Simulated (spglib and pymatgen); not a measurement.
**Sm$_{3}$B(SO)$_{3}$ structure problem**

This cell was written in a non-standard basis with a shifted origin.

```cif
data_B2O6S6Sm6
_chemical_formula_sum 'B2 O6 S6 Sm6'
_space_group_name_H-M_alt 'P 1'
_space_group_IT_number 1
_cell_length_a 12.10927
_cell_length_b 8.67821
_cell_length_c 7.71546
_cell_angle_alpha 27.823
_cell_angle_beta 89.206
_cell_angle_gamma 79.666
loop_
_space_group_symop_operation_xyz
  'x, y, z'
loop_
_atom_site_label
_atom_site_type_symbol
_atom_site_fract_x
_atom_site_fract_y
_atom_site_fract_z
_atom_site_occupancy
B1 B 0.15430 0.93189 0.98063 1
B2 B 0.85730 0.01069 0.02223 1
O1 O 0.05130 0.16079 0.68273 1
O2 O 0.80700 0.34529 0.76403 1
O3 O 0.20460 0.59729 0.23883 1
O4 O 0.19470 0.00129 0.06983 1
O5 O 0.81690 0.94129 0.93303 1
O6 O 0.96030 0.78179 0.32013 1
S1 S 0.58800 0.12369 0.97593 1
S2 S 0.61090 0.11929 0.46943 1
S3 S 0.40070 0.82329 0.53343 1
S4 S 0.14510 0.58319 0.83063 1
S5 S 0.42360 0.81889 0.02693 1
S6 S 0.86650 0.35939 0.17223 1
Sm1 Sm 0.32970 0.37689 0.72583 1
Sm2 Sm 0.65320 0.55859 0.77493 1
Sm3 Sm 0.68190 0.56569 0.27703 1
Sm4 Sm 0.00010 0.70409 0.00683 1
Sm5 Sm 0.01150 0.23849 0.99603 1
Sm6 Sm 0.35840 0.38399 0.22793 1
```

### Question
What is the symmetry of this crystal? Give space group, standard cell and sites.

### Answer
Triclinic, point group -1, Pearson symbol aP20; the primitive cell holds 20 atoms. Sites, in one of the equivalent choices of origin:

Space group P-1 (No. 2); a = 4.051 Å, b = 7.715 Å, c = 11.311 Å, α = 91.05°, β = 91.44°, γ = 90.57°

| atom | site | symmetry | x | y | z |
|---|---|---|---|---|---|
| Sm | 2i | 1 | 0.2347 | 0.8608 | 0.3526 |
| Sm | 2i | 1 | 0.7271 | 0.2382 | 0.0057 |
| Sm | 2i | 1 | 0.2705 | 0.3700 | 0.3239 |
| B | 2i | 1 | 0.1091 | 0.4398 | 0.8515 |
| S | 2i | 1 | 0.2654 | 0.3731 | 0.5822 |
| S | 2i | 1 | 0.2488 | 0.0589 | 0.1393 |
| S | 2i | 1 | 0.7531 | 0.1160 | 0.3949 |
| O | 2i | 1 | 0.7650 | 0.6292 | 0.0455 |
| O | 2i | 1 | 0.7811 | 0.4016 | 0.1889 |
| O | 2i | 1 | 0.1752 | 0.6366 | 0.1988 |

The structure is the DFT-relaxed one (GGA, GGA+U or r2SCAN) of Materials Project entry mp-1105337. By spglib and pymatgen, symprec 0.01 Å.
